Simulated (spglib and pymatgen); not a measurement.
Simulated powder pattern, Cu Kα, λ = 1.54184 Å (kinematic, ideal powder, no thermal factors, no anomalous dispersion; the 14 strongest lines at most, above 1 %, up to 2θ = 90°):

| 2θ (°) | I/Imax (%) |
|---|---|
| 12.70 | 100 |
| 18.36 | 75 |
| 22.89 | 43 |
| 24.21 | 79 |
| 24.95 | 36 |
| 26.51 | 22 |
| 26.58 | 46 |
| 28.33 | 52 |
| 28.88 | 62 |
| 31.23 | 39 |
| 32.94 | 28 |
| 34.31 | 26 |
| 41.08 | 24 |
| 44.47 | 29 |

Q: To which candidate does the pattern belong?
A) Ti3(BiO3)4, Aea2 (No. 41), a = 5.4212 Å, b = 32.9663 Å, c = 5.4646 Å, α = β = γ = 90.00°
B) Bi(BO2)3, P2₁/c (No. 14), a = 4.4138 Å, b = 6.7062 Å, c = 13.9994 Å, α = γ = 90.00°, β = 95.38°
C) HfB2O5, P2₁/c (No. 14), a = 4.3727 Å, b = 6.8892 Å, c = 8.9593 Å, α = γ = 90.00°, β = 90.62°
D) Bi(BO2)3, Pca2₁ (No. 29), a = 18.4453 Å, b = 4.4561 Å, c = 4.2855 Å, α = β = γ = 90.00°

A: B, Bi(BO2)3, P2₁/c (No. 14), a = 4.4138 Å, b = 6.7062 Å, c = 13.9994 Å, α = γ = 90.00°, β = 95.38°

Other candidates: Ti3(BiO3)4, DFT-relaxed, Materials Project mp-23427; HfB2O5, DFT-relaxed, Materials Project mp-559617; Bi(BO2)3, DFT-relaxed, Materials Project mp-554718.

The structure is the DFT-relaxed one (GGA, GGA+U or r2SCAN) of Materials Project entry mp-556548. Analysis: spglib and pymatgen, 0.01 Å.
